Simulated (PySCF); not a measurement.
Computed with ωB97X-D3(BJ)/def2-TZVP // PBE0-D3(BJ)/def2-TZVP (PySCF). Isolated molecules, 0 K electronic values unless said otherwise. 

Reference species (SMILES): `[NH2][Al][NH2]` (neutral, multiplicity 2).

```yaml
dipole_moment: 0.85 D
```

Changed species: `[NH2]` (radical fragment; the reference has radical fragment).

Q: What does the change do to the dipole moment?

A: the dipole moment goes up by 1.12 D, to 1.97 D.
